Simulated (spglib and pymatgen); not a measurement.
Film: TaMo, Cmmm (No. 65), a = 3.2194 Å, b = 4.6588 Å, c = 4.4600 Å, α = β = γ = 90.00°.

Substrate: Al2O3, R-3c, hexagonal axes (No. 167), a = b = 4.8050 Å, c = 13.1162 Å, α = β = 90.00°, γ = 120.00°; face (001).

Task: Find a small coincidence cell for low-index faces of TaMo on Al2O3 (001), and its misfit.

Result: Several could match; the one computed here: lattice matching after Zur and McGill, cells up to 250 Å², about 3 % in length and 1 % in angle, strain as put on the film; geometry alone, chemistry at the interface ignored.

```
film face  film meshes  substrate meshes  area (Å²)  side 1 (Å)  side 2 (Å)  angle (°)  strain 1 (%)  strain 2 (%)
---------  -----------  ----------------  ---------  ----------  ----------  ---------  ------------  ------------
(100)             none                 –          –           –           –          –             –             –
(010)             none                 –          –           –           –          –             –             –
(001)               21                 8      160.0        9.61       17.32       73.9          -0.5          +1.9
(110)               19                12      239.9        9.61       24.97       90.0          +0.2          -0.2
```

Al2O3: Structure: Materials Project mp-1143, relaxed with DFT.

Coordinates from mp-1217895 of the Materials Project (computed, not measured). (spglib and pymatgen; tolerance 0.01 Å.)
